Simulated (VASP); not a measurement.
# What goes wrong when the gap of LaBi2ClO4 is computed with a bad input, part 2 of 2

Some runs for the gap of LaBi2ClO4 get a fault in the input on purpose. Which of them show, and how? The starting structure is a cell with measured lattice constants from the literature and the atomic positions of a computed structure of the Materials Project. The atoms were first relaxed with LDA in that cell, in a run that isn't shown, and the relaxed structure is the one below.

VASP 6.6.1.

Results so far: reference 1.076 eV.

## 4. Bands with a cutoff far too low

Level of this step: LDA; plane waves and PAW (Bi_d, La, Cl, O) (VASP).

A slip made on purpose: a cutoff far too low. Against step 2 the input has ENCUT = 180 (also changed: NELM).

INCAR reads:

```
SYSTEM = LaBi2ClO4
PREC = Accurate
ENCUT = 180
EDIFF = 1E-06
NELM = 60
ISMEAR = 0
SIGMA = 0.03
LREAL = .FALSE.
ALGO = Normal
GGA = CA
NBANDS = 56
LORBIT = 11
LWAVE = .FALSE.
LCHARG = .FALSE.
KPAR = 8
LASPH = .TRUE.
```

POSCAR reads:

```
LaBi2ClO4
1.0
    3.9863000000      0.0000000000      0.0000000000
    0.0000000000      3.9863000000      0.0000000000
    0.0000000000      0.0000000000      9.1063000000
Bi La Cl O
2 1 1 4
Direct
    0.5000000000      0.5000000000      0.7212144630
    0.5000000000      0.5000000000      0.2787855370
    0.0000000000      0.0000000000      0.0000000000
    0.0000000000      0.0000000000      0.5000000000
    0.5000000000      0.0000000000      0.8370285475
    0.5000000000      0.0000000000      0.1629714525
    0.0000000000      0.5000000000      0.8370285475
    0.0000000000      0.5000000000      0.1629714525
```

KPOINTS reads:

```
Automatic mesh
0
Gamma
6 6 4
0 0 0
```

KPOINTS_OPT reads:

```
Line mode
8
Line-mode
Reciprocal
  0.00000000   0.00000000   0.00000000 GAMMA
  0.00000000   0.50000000   0.00000000 X

  0.00000000   0.50000000   0.00000000 X
  0.50000000   0.50000000   0.00000000 M

  0.50000000   0.50000000   0.00000000 M
  0.00000000   0.00000000   0.00000000 GAMMA

  0.00000000   0.00000000   0.00000000 GAMMA
  0.00000000   0.00000000   0.50000000 Z

  0.00000000   0.00000000   0.50000000 Z
  0.00000000   0.50000000   0.50000000 R

  0.00000000   0.50000000   0.50000000 R
  0.50000000   0.50000000   0.50000000 A

  0.50000000   0.50000000   0.50000000 A
  0.00000000   0.00000000   0.50000000 Z

  0.00000000   0.50000000   0.00000000 X
  0.00000000   0.50000000   0.50000000 R

  0.50000000   0.50000000   0.00000000 M
  0.50000000   0.50000000   0.50000000 A
```

Potentials, in the order of the species: Bi_d, La, Cl and O (LDA family, release 64).

The run is started by

```
mpirun -np 8 vasp_std
```

The program printed:

```text
[... set-up lines as in an earlier step ...]
 entering main loop
       N       E                     dE             d eps       ncg     rms          rms(c)
DAV:   1     0.469866761493E+03    0.46987E+03   -0.18444E+04  3456   0.654E+02
DAV:   2    -0.108181652475E+02   -0.48068E+03   -0.43675E+03  3712   0.245E+02
DAV:   3    -0.614464415143E+02   -0.50628E+02   -0.49101E+02  3840   0.885E+01
DAV:   4    -0.630070811906E+02   -0.15606E+01   -0.15515E+01  4720   0.150E+01
[...]
DAV:  12    -0.563229806584E+02    0.10855E-04   -0.22260E-04  4528   0.604E-02    0.171E-02
DAV:  13    -0.563229799248E+02    0.73362E-06   -0.21213E-05  4400   0.247E-02    0.507E-03
DAV:  14    -0.563229799506E+02   -0.25806E-07   -0.38356E-06  3336   0.901E-03
   1 F= -.56322980E+02 E0= -.56322980E+02  d E =-.921172E-12
 Start KPOINTS_OPT (optional k-point list driver)
k-point batch [1-30\72]
       N       E                     dE             ncg
DAV:   1     0.115119868207E+04   -0.20375E+05     3600
DAV:   2    -0.136291597667E+05   -0.14780E+05     3704
DAV:   3    -0.151443070728E+05   -0.15151E+04     3832
DAV:   4    -0.151898230699E+05   -0.45516E+02     4840
DAV:   5    -0.151915380790E+05   -0.17150E+01     4904
DAV:   6    -0.151915672709E+05   -0.29192E-01     4800
DAV:   7    -0.151915682118E+05   -0.94095E-03     4800
DAV:   8    -0.151915682327E+05   -0.20839E-04     3832
DAV:   9    -0.151915682336E+05   -0.93367E-06     2496
[...]
k-point batch [61-72\72]
       N       E                     dE             ncg
DAV:   1     0.197239511376E+05   -0.15948E+05     1464
DAV:   2     0.138396734671E+05   -0.58843E+04     1496
DAV:   3     0.132499062020E+05   -0.58977E+03     1536
DAV:   4     0.132332355083E+05   -0.16671E+02     2000
DAV:   5     0.132325933674E+05   -0.64214E+00     1952
DAV:   6     0.132325815755E+05   -0.11792E-01     1984
DAV:   7     0.132325812365E+05   -0.33905E-03     1920
DAV:   8     0.132325812315E+05   -0.49924E-05     1536
DAV:   9     0.132325812312E+05   -0.27987E-06     1008
```

It took 28 s on 8 MPI ranks of AMD EPYC 7R43, shared host; peak memory 1.4 GiB.

OUTCAR, selected parts (step 4):

```text
  Total     -138.3003445   -138.3003445   -136.6885098      0.0000000     -0.0000000      0.0000000
  in kB    -1531.2705541  -1531.2705541  -1513.4242137      0.0000000     -0.0000000      0.0000000
  external PRESSURE =   -1525.3217740 kB  Pullay stress =       0.0000000 kB

 POSITION                                       TOTAL-FORCE (eV/Angst)
 -----------------------------------------------------------------------------------
      1.99315      1.99315      6.56760         0.000000      0.000000     -0.001240
      1.99315      1.99315      2.53870        -0.000000      0.000000      0.001240
      0.00000      0.00000      0.00000        -0.000000      0.000000      0.000000
      0.00000      0.00000      4.55315        -0.000000      0.000000      0.000000
      1.99315      0.00000      7.62223         0.000000     -0.000000      0.076082
      1.99315      0.00000      1.48407         0.000000      0.000000     -0.076082
      0.00000      1.99315      7.62223         0.000000     -0.000000      0.076082
      0.00000      1.99315      1.48407        -0.000000     -0.000000     -0.076082
 -----------------------------------------------------------------------------------
    total drift:                                0.000000      0.000000      0.000000

  FREE ENERGIE OF THE ION-ELECTRON SYSTEM (eV)
  ---------------------------------------------------
  free  energy   TOTEN  =       -56.3229799506 eV

  energy  without entropy=      -56.3229799506  energy(sigma->0) =      -56.32297995

[... 1 part as in an earlier step ...]

[... 2 further parts left out ...]
[key lines of the parts left out:]
E-fermi :   4.7082
```

With a cutoff far too low the gap is 1.048 eV, -0.027 eV from the reference.

## 5. Bands with a hybrid's name typed into the meta-GGA tag

A slip made on purpose: a hybrid's name typed into the meta-GGA tag. Against step 2 the input has METAGGA = HSE06 and no GGA (also changed: NELM).

Edit INCAR of step 4 so:

```diff
@@ -2,3 +2,3 @@
 PREC = Accurate
-ENCUT = 180
+ENCUT = 460
 EDIFF = 1E-06
@@ -9,3 +9,2 @@
 ALGO = Normal
-GGA = CA
 NBANDS = 56
@@ -16 +15,2 @@
 LASPH = .TRUE.
+METAGGA = HSE06
```

POSCAR is that of step 4.

KPOINTS is that of step 4.

KPOINTS_OPT is that of step 4.

The run is started by

```
mpirun -np 8 vasp_std
```

The program printed:

```text
[banner, memory and clock lines left out]
running    8 mpi-ranks, on    1 nodes
[...]
|                                                                             |
|           W    W    AA    RRRRR   N    N  II  N    N   GGGG   !!!           |
|           W    W   A  A   R    R  NN   N  II  NN   N  G    G  !!!           |
|           W    W  A    A  R    R  N N  N  II  N N  N  G       !!!           |
|           W WW W  AAAAAA  RRRRR   N  N N  II  N  N N  G  GGG   !            |
|           WW  WW  A    A  R   R   N   NN  II  N   NN  G    G                |
|           W    W  A    A  R    R  N    N  II  N    N   GGGG   !!!           |
|                                                                             |
|     For optimal performance we recommend to set                             |
|       NCORE = 2 up to number-of-cores-per-socket                            |
|     NCORE specifies how many cores store one orbital (NPAR=cpu/NCORE).      |
|     This setting can greatly improve the performance of VASP for DFT.       |
[...]
|     calculations (for HF NCORE is supported but not extensively tested      |
|     yet).                                                                   |
|                                                                             |

|                                                                             |
|     EEEEEEE  RRRRRR   RRRRRR   OOOOOOO  RRRRRR      ###     ###     ###     |
|     E        R     R  R     R  O     O  R     R     ###     ###     ###     |
|     E        R     R  R     R  O     O  R     R     ###     ###     ###     |
|     EEEEE    RRRRRR   RRRRRR   O     O  RRRRRR       #       #       #      |
|     E        R   R    R   R    O     O  R   R                               |
|     E        R    R   R    R   O     O  R    R      ###     ###     ###     |
|     EEEEEEE  R     R  R     R  OOOOOOO  R     R     ###     ###     ###     |
|                                                                             |
|     Error: One of the selected functionals does not exist.                  |
|                                                                             |
|       ---->  I REFUSE TO CONTINUE WITH THIS SICK JOB ... BYE!!! <----       |
|                                                                             |

1
1
1
1
1
1
1
1
```

The job ended after 5.8 s (8 MPI ranks).

VASP stopped with this message: “Error: One of the selected functionals does not exist”.

## 6. Bands with a fixed density without a density file

A slip made on purpose: a fixed density without a density file. Against step 2 the input has ICHARG = 11 (also changed: NELM).

Edit INCAR of step 5 so:

```diff
@@ -9,2 +9,3 @@
 ALGO = Normal
+GGA = CA
 NBANDS = 56
@@ -15,2 +16,2 @@
 LASPH = .TRUE.
-METAGGA = HSE06
+ICHARG = 11
```

POSCAR is that of step 5.

KPOINTS is that of step 5.

KPOINTS_OPT is that of step 5.

The run is started by

```
mpirun -np 8 vasp_std
```

The program printed:

```text
 LDA part: xc-table for (Slater(with rela. corr.)+CA(PZ))
 , standard interpolation
 POSCAR, INCAR and KPOINTS ok, starting setup
 FFT: planning ... GRIDC
 FFT: planning ... GRID_SOFT
 FFT: planning ... GRID
 WAVECAR not read
 WARNING: CHGCAR is incomplete
 -----------------------------------------------------------------------------
|                                                                             |
|     EEEEEEE  RRRRRR   RRRRRR   OOOOOOO  RRRRRR      ###     ###     ###     |
|     E        R     R  R     R  O     O  R     R     ###     ###     ###     |
|     E        R     R  R     R  O     O  R     R     ###     ###     ###     |
|     EEEEE    RRRRRR   RRRRRR   O     O  RRRRRR       #       #       #      |
|     E        R   R    R   R    O     O  R   R                               |
|     E        R    R   R    R   O     O  R    R      ###     ###     ###     |
[...]
|                                                                             |
 -----------------------------------------------------------------------------

1
1
1
1
1
1
1
1

[... 2 parts as in an earlier step ...]
```

Wall time 6.4 s (8 MPI ranks).

VASP stopped with this message: “ERROR: charge density could not be read from file CHGCAR for ICHARG>10”.

## 7. All runs side by side

| run | ended | gap (eV) | change (eV) | core minutes |
| --- | --- | --- | --- | --- |
| reference | converged | 1.076 | - | 16.3 |
| too few electronic steps | not converged | - | - | 5.33 |
| a cutoff far too low | converged | 1.048 | -0.027 | 3.73 |
| a hybrid's name typed into the meta-GGA tag | stopped by VASP | - | - | 0.773 |
| a fixed density without a density file | stopped by VASP | - | - | 0.853 |

Core minutes are wall time times ranks of the run shown, on a shared host.

## 8. Outcome

| Item | Value |
| --- | --- |
| reference gap | 1.076 eV |
| gap with a cutoff far too low | 1.048 eV |
| run with too few electronic steps | not converged |
| run with a hybrid's name typed into the meta-GGA tag | stopped by VASP |
| run with a fixed density without a density file | stopped by VASP |

VASP stopped by itself in the runs with a hybrid's name typed into the meta-GGA tag and a fixed density without a density file. The run with too few electronic steps didn't converge. Finished, but with signs in the output that stand out against the reference: a cutoff far too low, with the gap changed by -0.03 eV (signs: a stress of up to 153.1 GPa and forces of up to 0.08 eV/Å). Further runs on this material are not shown.

[Lines on the potential files, build, host, timing and source positions are cut from VASP's logs without a mark.]

[Logs are printed without paths, hosts, clocks, repeated set-up lines and the standing remarks that a program may print on its own settings, such as how far it seeks lower states.]

[Hosts, paths, dates, database ids (printed as entryN), source tags and the programs' standing remarks are cut or masked in the printed files.]
